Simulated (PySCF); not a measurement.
Gas-phase reaction: 3 SiH₂ = Si₂H₆ + Si

Computed with PySCF and rigid-rotor harmonic-oscillator thermochemistry at 1 bar. † marks an energy on the PBE0/def2-TZVP geometry and frequencies; other levels use their own. MP2 and CCSD(T) freeze the core. Open shells (unrestricted): Si (multiplicity 3); the rest are closed-shell singlets. Spin-orbit splitting is ignored; it lowers the true energy and changes the entropy of Si. B3LYP is the form with VWN-RPA correlation. MP2 isn't extrapolated to the basis-set limit. CCSD(T) isn't extrapolated to the basis-set limit.

| level | ΔH°(298 K), kJ |
|---|---|
| B3LYP/def2-TZVP† | (withheld) |
| CCSD(T)/def2-TZVPP† | (withheld) |
| M06-2X/def2-TZVP† | (withheld) |
| MP2/def2-SVP† | -317 |
| PBE/def2-TZVP† | -292 |
| PBE0/def2-SVP† | -314 |
| PBE0/def2-TZVP | -311 |
| r2SCAN/def2-TZVP† | (withheld) |
| LDA/def2-TZVP† | -312 |
| ωB97M-V/def2-TZVP† | -257 |
| ωB97X-V/def2-TZVP† | -293 |

**Question.** What belongs in the gaps?

**Answer.** 
- B3LYP/def2-TZVP†, ΔH°(298 K), kJ: -264
- CCSD(T)/def2-TZVPP†, ΔH°(298 K), kJ: -279
- M06-2X/def2-TZVP†, ΔH°(298 K), kJ: -264
- r2SCAN/def2-TZVP†, ΔH°(298 K), kJ: -333
